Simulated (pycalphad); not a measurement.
All values are pycalphad results on the COST 507 light-alloy database (1999) (1 atm), not direct measurements. The data set is of 1999 and partly superseded. Diffusion is slow at the low end, where real alloys seldom reach equilibrium.

Molar enthalpy of Y-5.9Cu (at.%) in equilibrium (SER reference):

```csv
T (K),H (kJ/mol),phases
1950,67.19,LIQUID
1875,64.01,LIQUID
1800,60.83,LIQUID
1725,57.65,LIQUID
1650,46.39,HCP_A3 + LIQUID
1575,40.89,HCP_A3 + LIQUID
1500,37.26,HCP_A3 + LIQUID
1425,34.14,HCP_A3 + LIQUID
1350,31.25,HCP_A3 + LIQUID
1275,28.50,HCP_A3 + LIQUID
1200,25.85,HCP_A3 + LIQUID
1125,23.28,HCP_A3 + LIQUID
1050,19.17,HCP_A3 + CUY
975,16.81,HCP_A3 + CUY
900,14.49,HCP_A3 + CUY
825,12.22,HCP_A3 + CUY
750,9.98,HCP_A3 + CUY
675,7.79,HCP_A3 + CUY
600,5.64,HCP_A3 + CUY
525,3.52,HCP_A3 + CUY
```

Cooling from 1725 K to 1050 K, across the freezing range, releases 38.5 kJ/mol, or 440 J/g. The slope is 42 J/(mol K) in the liquid and 31 J/(mol K) just below the solidus, where it includes any heat of precipitation. Liquidus 1709 K, solidus 1070 K. Changes were sought between steps of 75 K, so a narrower field can be missed.

Database names, with the compositions (at.%) that they take in these runs: CUY: Y 50 Cu 50. HCP_A3 is hcp.
